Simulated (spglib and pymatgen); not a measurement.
YSi in Cmcm

Space group Cmcm (No. 63); a = 4.287 Å, b = 10.568 Å, c = 3.834 Å, α = 90.00°, β = 90.00°, γ = 90.00°

```json
[
 {"atom": "Y", "site": "4c", "symmetry": "m2m", "x": "0.0000", "y": "0.1406", "z": "0.7500"},
 {"atom": "Si", "site": "4c", "symmetry": "m2m", "x": "0.0000", "y": "0.5755", "z": "0.2500"}
]
```

Q: Decompose the zone-centre vibrations into irreducible representations and say which are IR or Raman active.

A: Point group mmm, 4 atoms in the primitive cell, 12 modes. Γ = 2Ag + 2B1g + 2B3g + 2B1u + 2B2u + 2B3u. Acoustic: B1u + B2u + B3u. IR active: B1u + B2u + B3u. Raman active: 2Ag + 2B1g + 2B3g. Silent: none. (Labels as in phonopy's character tables, standard setting.)

Coordinates from mp-9972 of the Materials Project (computed, not measured). By spglib and pymatgen, symprec 0.01 Å.
